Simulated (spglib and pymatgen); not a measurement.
```cif
data_Cl2Eu2F2
_chemical_formula_sum 'Eu2 Cl2 F2'
_space_group_name_H-M_alt 'P4/nmm :1'
_space_group_IT_number 129
_space_group_name_Hall 'P 4ab 2ab -1ab'
_cell_length_a 4.08367
_cell_length_b 4.08367
_cell_length_c 6.97853
_cell_angle_alpha 90.000
_cell_angle_beta 90.000
_cell_angle_gamma 90.000
loop_
_space_group_symop_operation_xyz
  'x, y, z'
  '-y+1/2, x+1/2, z'
  '-x, -y, z'
  'y+1/2, -x+1/2, z'
  'x+1/2, -y+1/2, -z'
  '-y, -x, -z'
  '-x+1/2, y+1/2, -z'
  'y, x, -z'
  '-x+1/2, -y+1/2, -z'
  'y, -x, -z'
  'x+1/2, y+1/2, -z'
  '-y, x, -z'
  '-x, y, z'
  'y+1/2, x+1/2, z'
  'x, -y, z'
  '-y+1/2, -x+1/2, z'
loop_
_atom_site_label
_atom_site_type_symbol
_atom_site_symmetry_multiplicity
_atom_site_Wyckoff_symbol
_atom_site_fract_x
_atom_site_fract_y
_atom_site_fract_z
_atom_site_occupancy
Eu1 Eu 2 c 0.50000 0.00000 0.20598 1
Cl1 Cl 2 c 0.00000 0.50000 0.35500 1
F1 F 2 a 0.00000 0.00000 0.00000 1
```

**Question.** Which lines does a powder of this crystal give with Cu Kα1 radiation (λ = 1.54056 Å)?

**Answer.** Simulated powder pattern, Cu Kα1, λ = 1.54056 Å (kinematic, ideal powder, no thermal factors, no anomalous dispersion; the 30 strongest lines at most, above 1 %, up to 2θ = 90°):

```csv
2θ (°),I/Imax (%),hkl
12.67,13,(001)
25.25,100,(101)
25.51,25,(002)
30.94,63,(110)
33.76,46,(102)
38.68,2.3,(003)
40.52,53,(112)
44.33,35,(200)
44.80,22,(103)
50.33,11,(113)
51.70,31,(211)
51.84,15,(202)
56.86,19,(212)
57.39,18,(104)
60.26,2.9,(203)
64.49,11,(220)
64.86,14,(213)
66.99,3.5,(005)
70.41,6.1,(301)
70.53,6.2,(222)
73.24,11,(310)
74.80,4.3,(302)
75.27,16,(214)
75.61,6.6,(115)
78.99,14,(312)
81.94,3.7,(303)
83.90,7.5,(205)
86.04,4.7,(313)
87.04,4.0,(106)
87.10,7.2,(321)
```

Structure: Materials Project mp-556382, relaxed with DFT. (spglib and pymatgen; tolerance 0.01 Å.)
